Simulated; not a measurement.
Potential energy curve for PH, triplet.

Levels of theory: UHF/cc-pVDZ; UMP2 = unnamed code with MP2 on UHF/cc-pVDZ, frozen core; UCCSD = unnamed code with CCSD on UHF/cc-pVDZ, frozen core; UCCSD(T) = unnamed code with CCSD(T) on UHF/cc-pVDZ, frozen core; CASSCF(6,5)/cc-pVDZ; MRCISD+Q = FIC MRCISD+Q on CASSCF(6,5)/cc-pVDZ, frozen core; NEVPT2 = unnamed code with SC NEVPT2 on CASSCF(6,5)/cc-pVDZ, frozen core; NEVPT4(SD) = FIC NEVPT4(SD) on CASSCF(6,5)/cc-pVDZ, frozen core; UCCSDT = CCSDT on UHF/cc-pVDZ, frozen core run with an electronic-structure code; UCCSDT(Q) = unnamed code with CCSDT(Q) on UHF/cc-pVDZ, frozen core; UKS-PBE = unrestricted PBE/cc-pVDZ; UKS-B3LYP = unrestricted B3LYP/cc-pVDZ; FCI = full CI/cc-pVDZ, frozen core run with an electronic-structure code.

All curves are set to zero at 1.43 Å and compared with full CI in the same basis at 1.43, 1.48, 1.52, 1.54, 1.63, 1.75, 1.91, 2.11, 2.37, 2.58, 2.86, 3.10, 3.50, 3.85, 4.30, 4.96, 5.60 Å.

Task: Which method stays most parallel to full CI over these points, and which least?

Result: UCCSDT(Q) has the smallest spread and UHF the largest. In order (kJ/mol): UCCSDT(Q) 0.25, UCCSDT 0.62, MRCISD+Q 3.06, NEVPT4(SD) 4.93, UCCSD(T) 7.80, NEVPT2 10.27, UCCSD 12.69, CASSCF(6,5) 27.67, UKS-PBE 40.37, UKS-B3LYP 43.10, UMP2 48.19, UHF 86.94.

Errors against full CI at some of the points (kJ/mol):

```
method       1.75 Å  2.11 Å  2.86 Å  3.50 Å  5.60 Å
-----------  ------  ------  ------  ------  ------
UCCSDT(Q)       0.0     0.0    -0.1     0.0    -0.2
UCCSDT          0.1     0.2     0.3     0.2    -0.2
MRCISD+Q       -0.4    -1.1    -2.7    -3.0    -3.1
NEVPT4(SD)     -1.0    -2.4    -4.5    -4.9    -4.9
UCCSD(T)        0.7     3.6     4.8     0.5    -0.7
NEVPT2         -3.0    -6.3    -9.6   -10.0   -10.3
UCCSD           2.2     7.2     3.5    -1.9    -3.2
CASSCF(6,5)    -6.0   -14.3   -24.9   -27.1   -27.7
UKS-PBE        -5.0     1.4    29.0    33.7    35.3
UKS-B3LYP       0.5    11.4    33.6    39.9    42.9
UMP2            9.2    31.7    -6.7   -15.0   -16.5
UHF            15.8    10.5   -52.4   -63.1   -65.1
```

The unrestricted determinant behind UHF, UMP2, UCCSD, UCCSD(T), UCCSDT, UCCSDT(Q) is spin-contaminated at 1.91 to 5.60 Å (<S²> up to 3.0, against 2.00 for a pure triplet). The unrestricted determinant behind UKS-PBE, UKS-B3LYP is spin-contaminated at 2.37 to 5.60 Å (<S²> up to 3.0, against 2.00 for a pure triplet).
